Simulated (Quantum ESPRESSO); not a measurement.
Output of a Quantum ESPRESSO run (abridged):

```
     Message from routine setup:
     using ibrav=0 with symmetry is DISCOURAGED, use correct ibrav instead
     G-vector sticks info
     --------------------
     sticks:   dense  smooth     PW     G-vecs:    dense   smooth      PW
     Sum         721     361    121                12675     4573     893

     bravais-lattice index     =            0
     lattice parameter (alat)  =       5.1055  a.u.
     unit-cell volume          =      94.1021 (a.u.)^3
     number of atoms/cell      =            1
     number of atomic types    =            1
     number of electrons       =        15.00
     number of Kohn-Sham states=           12
     kinetic-energy cutoff     =      50.0000  Ry
     charge density cutoff     =     400.0000  Ry
     scf convergence threshold =      1.0E-10
     mixing beta               =       0.4000
     number of iterations used =            8  plain     mixing
     Exchange-correlation= SLA  PW   PBE  PBE
                           (   1   4   3   4   0   0   0)

     crystal axes: (cart. coord. in units of alat)
               a(1) = (   0.000000   0.707107   0.707107 )
               a(2) = (   0.707107   0.000000   0.707107 )
               a(3) = (   0.707107   0.707107   0.000000 )

     reciprocal axes: (cart. coord. in units 2 pi/alat)
               b(1) = ( -0.707107  0.707107  0.707107 )
               b(2) = (  0.707107 -0.707107  0.707107 )
               b(3) = (  0.707107  0.707107 -0.707107 )

     ./Ir_pbe_v1.2.uspp.F.UPF
     Pseudo is Ultrasoft + core correction, Zval = 15.0
     Using radial grid of  983 points,  7 beta functions with:
     Q(r) pseudized with  8 coefficients,  rinner =    1.400   1.400   1.400
                                                       1.400   1.400

     atomic species   valence    mass     pseudopotential
     Ir               15.00   192.21700     Ir( 1.00)

     48 Sym. Ops., with inversion, found

   Cartesian axes

     site n.     atom                  positions (alat units)
         1        Ir     tau(   1) = (   0.0000000   0.0000000   0.0000000  )

     number of k points=    56  Gaussian smearing, width (Ry)=  0.0073
                       cart. coord. in units 2pi/alat
        k(    1) = (   0.0000000   0.0000000   0.0000000), wk =   0.0015026
        k(    2) = (   0.0642824   0.0642824  -0.0642824), wk =   0.0120210
        k(    3) = (   0.1285649   0.1285649  -0.1285649), wk =   0.0120210
   [... 53 lines left out ...]

     Dense  grid:    12675 G-vectors     FFT dimensions: (  36,  36,  36)

     Smooth grid:     4573 G-vectors     FFT dimensions: (  24,  24,  24)

     Initial potential from superposition of free atoms

     starting charge      14.5000, renormalised to      15.0000

     negative rho (up, down):  3.757E-01 0.000E+00

     Self-consistent Calculation

     iteration #  1     ecut=    50.00 Ry     beta= 0.40
     Davidson diagonalization with overlap
     ethr =  1.00E-02,  avg # of iterations =  4.5

     negative rho (up, down):  3.381E-01 0.000E+00

     total energy              =    -181.72470270 Ry
     estimated scf accuracy    <       0.63596205 Ry

     iteration #  2     ecut=    50.00 Ry     beta= 0.40
     Davidson diagonalization with overlap
     ethr =  4.24E-03,  avg # of iterations =  1.7

     negative rho (up, down):  3.212E-01 0.000E+00

     total energy              =    -181.76773365 Ry
     estimated scf accuracy    <       0.04414802 Ry

     iteration #  3     ecut=    50.00 Ry     beta= 0.40
     Davidson diagonalization with overlap
     ethr =  2.94E-04,  avg # of iterations =  3.2

     negative rho (up, down):  3.176E-01 0.000E+00

     total energy              =    -181.77666355 Ry
     estimated scf accuracy    <       0.00128448 Ry

   [... 5 blocks of this kind left out ...]

     iteration #  9     ecut=    50.00 Ry     beta= 0.40
     Davidson diagonalization with overlap
     ethr =  9.27E-12,  avg # of iterations =  2.0

     negative rho (up, down):  3.172E-01 0.000E+00

     total energy              =    -181.77687074 Ry
     estimated scf accuracy    <          3.2E-10 Ry

     iteration # 10     ecut=    50.00 Ry     beta= 0.40
     Davidson diagonalization with overlap
     ethr =  2.12E-12,  avg # of iterations =  2.0

     negative rho (up, down):  3.172E-01 0.000E+00

     End of self-consistent calculation

          k = 0.0000 0.0000 0.0000 (   537 PWs)   bands (ev):

   -23.9777 -23.9777 -23.9777  14.1903  21.4129  21.4129  21.4129  24.1615
    24.1615  35.9612  38.9843  44.5983

          k = 0.0643 0.0643-0.0643 (   549 PWs)   bands (ev):

   -24.0468 -23.9872 -23.9872  14.5615  21.2207  21.5673  21.5673  24.0641
    24.0641  35.9610  39.6224  43.1343

   [... 54 blocks of this kind left out ...]

     the Fermi energy is    25.3115 ev

!    total energy              =    -181.77687075 Ry
     estimated scf accuracy    <          5.0E-12 Ry
     smearing contrib. (-TS)   =      -0.00064710 Ry
     internal energy E=F+TS    =    -181.77622365 Ry

     The total energy is F=E-TS. E is the sum of the following terms:
     one-electron contribution =      -5.77145853 Ry
     hartree contribution      =      17.33035438 Ry
     xc contribution           =     -50.46032422 Ry
     ewald contribution        =    -142.87479529 Ry

     convergence has been achieved in  10 iterations

     negative rho (up, down):  3.172E-01 0.000E+00

     Forces acting on atoms (cartesian axes, Ry/au):

     atom    1 type  1   force =     0.00000000    0.00000000    0.00000000

     Total force =     0.000000     Total SCF correction =     0.000000

     negative rho (up, down):  3.172E-01 0.000E+00
          total   stress  (Ry/bohr**3)                   (kbar)     P=      151.18
   0.00102773   0.00000000   0.00000000          151.18        0.00        0.00
   0.00000000   0.00102773   0.00000000            0.00      151.18        0.00
   0.00000000   0.00000000   0.00102773            0.00        0.00      151.18

   JOB DONE.
```

Task: Write an input that gives this output.

Result: Other spellings and defaults could give the same log, and not every line can be read from it. The input that was run (DFT, PBE, plane waves, SSSP 1.1.2 precision (PBE) pseudopotentials):

```fortran
&control
  calculation = 'scf',
  prefix = 'run',
  outdir = './tmp',
  pseudo_dir = './',
  tprnfor = .true.,
  tstress = .true.,
/
&system
  ibrav = 0,
  nat = 1,
  ntyp = 1,
  ecutwfc = 50,
  ecutrho = 400,
  occupations = 'smearing',
  smearing = 'gauss',
  degauss = 0.0073499,
/
&electrons
  conv_thr = 1.0d-10,
  mixing_beta = 0.4,
/
ATOMIC_SPECIES
Ir   192.2170  Ir_pbe_v1.2.uspp.F.UPF
CELL_PARAMETERS bohr
   0.00000000     3.61013279     3.61013279
   3.61013279     0.00000000     3.61013279
   3.61013279     3.61013279     0.00000000
ATOMIC_POSITIONS crystal
Ir    0.00000000    0.00000000    0.00000000
K_POINTS automatic
11 11 11  0 0 0
```

The starting cell has typed, rounded lattice constants, without a prior relaxation at this level. Its lattice was rescaled by up to half a per cent. Spin polarisation is off. With a pressure of about 15 GPa the cell is away from its equilibrium volume at this level.
